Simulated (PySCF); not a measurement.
BClH4O2SSi, SMILES OB(O)S[SiH2]Cl. Atoms are numbered in the order given.

```xyz
10

Si     1.2751    -0.6854     0.3712
Cl     1.8478     0.1415    -1.4472
S     -0.2589     0.4699     1.3370
B     -1.6702     0.1696     0.1798
O     -2.8542     0.8190     0.3402
O     -1.5081    -0.7120    -0.8377
H      0.8538    -2.0849     0.1361
H      2.4371    -0.6160     1.2916
H     -2.8741     1.4464     1.0723
H     -2.2880    -0.7778    -1.4053
```
Charge 0, spin multiplicity 1.

The structure is a stationary point at B3LYP-D3(BJ)/def2-SVP. This is a generated structure with no PubChem entry under its InChIKey; it may be hypothetical. One conformer was computed; it need not be the lowest.

The numbers are results of PBE/def2-TZVP in PySCF, not measurements.

ESP charges are fitted to the potential on shells at 1.4 to 2.0 van der Waals radii. Atomic charges (e):

| atom | Mulliken | ESP fit | meta-Löwdin |
|---|---|---|---|
| Si1 | 0.33 | 0.12 | 0.60 |
| Cl2 | -0.22 | -0.11 | -0.28 |
| S3 | -0.28 | -0.24 | -0.23 |
| B4 | 0.25 | 0.49 | 0.32 |
| O5 | -0.36 | -0.61 | -0.49 |
| O6 | -0.36 | -0.59 | -0.49 |
| H7 | 0.00 | 0.03 | -0.07 |
| H8 | -0.01 | 0.03 | -0.07 |
| H9 | 0.33 | 0.44 | 0.36 |
| H10 | 0.32 | 0.46 | 0.36 |

Computed Mayer and Wiberg (Löwdin basis) orders of the bonds:
```json
[
 {"bond": "Si1–Cl2", "Mayer": "1.16", "Wiberg": "1.84"},
 {"bond": "Si1–S3", "Mayer": "1.14", "Wiberg": "1.46"},
 {"bond": "S3–B4", "Mayer": "1.15", "Wiberg": "1.69"},
 {"bond": "B4–O5", "Mayer": "1.35", "Wiberg": "2.03"},
 {"bond": "B4–O6", "Mayer": "1.34", "Wiberg": "2.01"},
 {"bond": "Si1–H7", "Mayer": "0.92", "Wiberg": "0.94"},
 {"bond": "Si1–H8", "Mayer": "0.92", "Wiberg": "0.95"},
 {"bond": "O5–H9", "Mayer": "0.87", "Wiberg": "0.94"},
 {"bond": "O6–H10", "Mayer": "0.87", "Wiberg": "0.93"}
]
```
